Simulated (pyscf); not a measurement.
9 silicon, germanium or tin steps of one kind (four-centre exchange, closed-shell): barrier in kJ/mol, from the separated reactants or the lowest minimum found. Single points on ωB97X-D3(BJ)/def2-SVP structures (PySCF, gas phase). Functionals in def2-TZVP; the last column is ωB97M-D3(BJ)/def2-TZVP. Rows were drawn at random from the steps of this kind and element class whose saddle was verified and whose references are stable.

```tsv
step	PBE	B3LYP-D3(BJ)	PBE0-D3(BJ)	ωB97M-D3(BJ)
HO–PH₂ + GeH₄ -> H₂P–GeH₃ + H₂O	179.4	210.3	202.5	229.1
H₂N–SiH(NH₂)–Cl + H₂O → H₂N–Si(NH₂)(OH)–Cl + H₂	119.2	140.0	126.7	135.3
HO–SiH(OH)–OH + H₂O → HO–Si(OH)(OH)–OH + H₂	103.3	125.5	111.4	120.1
H₃Si–SiH₂–SiH₂–SiH₃ + HF → F–SiH₂–SiH₃ + H₃Si–SiH₃	123.5	146.0	141.8	145.4
H₂N–SiH(Cl)–Cl + HF -> H₂N–SiH(F)–Cl + HCl	62.1	81.2	77.9	83.5
H₃Ge–GeH₃ + HCl -> Cl–GeH₃ + GeH₄	159.9	172.7	169.3	188.8
SiH₄ + F–CH₂–SiH₃ → F–SiH₃ + H₃C–SiH₃	203.9	226.6	229.3	238.6
F–Sb(F)–F + Cl–Si(Cl)(Cl)–Cl → F–Sb(F)–Cl + F–Si(Cl)(Cl)–Cl	84.4	78.6	75.9	86.1
H₃Si–SH + H₂N–SiH₃ → H₃Si–NH–SiH₃ + H₂S	89.7	89.6	85.2	96.6
```

Differences from the last column (kJ/mol): PBE: mean -22.0, median -21.4, mean size 22.0, lower in 9 of 9; B3LYP-D3(BJ): mean -5.9, median -7.0, mean size 8.3, lower in 6 of 9; PBE0-D3(BJ): mean -11.5, median -9.3, mean size 11.5, lower in 9 of 9. PBE is closest for row 8 (1.7 kJ/mol apart) and farthest for row 1 (49.7 kJ/mol). PBE, r²SCAN and M06-2X carry no added dispersion term. The last column is a level with limits of its own. Each barrier is that of the saddle found. Elements up to Kr have no core potential and no relativistic terms here. Elements past Kr carry the def2 core potentials, without spin-orbit coupling.
